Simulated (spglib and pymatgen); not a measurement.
Simulated powder pattern, Fe Kα, λ = 1.93735 Å (kinematic, ideal powder, no thermal factors, no anomalous dispersion; the 14 strongest lines at most, above 1 %, up to 2θ = 90°):

```
2θ (°)  I/Imax (%)
------  ----------
17.29           82
20.12           58
20.36           69
32.43           48
34.99           34
36.40           95
37.05           50
40.44           44
41.09           31
51.17          100
51.46           29
51.59           66
52.29           45
66.35           55
```

Task: Which structure gives this pattern?
A) TiCrAgS4, Cm (No. 8), a = 14.0313 Å, b = 3.4821 Å, c = 5.9589 Å, α = γ = 90.00°, β = 114.08°
B) CrAg(SO4)2, C2/m (No. 12), a = 8.0822 Å, b = 5.2398 Å, c = 7.3794 Å, α = γ = 90.00°, β = 92.11°
C) ZrCrAgS4, Cm (No. 8), a = 14.0827 Å, b = 3.6374 Å, c = 6.1088 Å, α = γ = 90.00°, β = 114.39°
D) HfCrAgS4, Cm (No. 8), a = 14.1782 Å, b = 3.6018 Å, c = 6.0986 Å, α = γ = 90.00°, β = 114.62°

Result: D, HfCrAgS4, Cm (No. 8), a = 14.1782 Å, b = 3.6018 Å, c = 6.0986 Å, α = γ = 90.00°, β = 114.62°

Other candidates: ZrCrAgS4, DFT-relaxed, Materials Project mp-1246416; CrAg(SO4)2, DFT-relaxed, Materials Project mp-1213773; TiCrAgS4, DFT-relaxed, Materials Project mp-1238875.

Structure: Materials Project mp-1246783, relaxed with DFT. (spglib and pymatgen; tolerance 0.01 Å.)
